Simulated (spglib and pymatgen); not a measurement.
The cell below is in an arbitrary setting: basis, origin, orientation and order of atoms are not standard.

```xyz
12
Lattice="1.9104 -3.2547 -1.4099 -3.9007 -4.1336 4.2569 -9.2710 -4.8466 4.3822" Properties=species:S:1:pos:R:3 pbc="T T T"
F     -1.2263    -4.0639     0.7545
F     -4.9908    -5.4456     4.5993
F     -3.2728    -3.5609     2.5765
Ga    -2.1815    -2.4365     1.4595
H     -5.2530    -3.3282     2.7640
H     -7.1981    -6.2208     3.3980
H     -4.1219    -5.2553     1.9292
H     -7.6016    -7.7191     3.9621
H     -4.5253    -6.7535     2.4933
H     -8.3809    -6.3914     4.5372
N     -7.4584    -6.7398     4.2434
N     -4.2651    -6.2345     1.6479
```

Reduce this cell to its standard setting and name the space group.

Monoclinic, point group 2/m, Pearson symbol mS24; the primitive cell holds 12 atoms. Sites, in one of the equivalent choices of origin:

Space group C2/m (No. 12); a = 10.061 Å, b = 4.029 Å, c = 7.101 Å, α = γ = 90.00°, β = 133.15°

| atom | site | symmetry | x | y | z |
|---|---|---|---|---|---|
| Ga | 2d | 2/m | 0.0000 | 0.5000 | 0.5000 |
| H | 4i | m | 0.1724 | 0.0000 | 0.0446 |
| H | 8j | 1 | 0.1712 | 0.2040 | 0.2450 |
| N | 4i | m | 0.2244 | 0.0000 | 0.2290 |
| F | 4i | m | 0.0069 | 0.5000 | 0.2357 |
| F | 2c | 2/m | 0.5000 | 0.5000 | 0.5000 |

Coordinates from mp-1224894 of the Materials Project (computed, not measured). By spglib and pymatgen, symprec 0.01 Å.
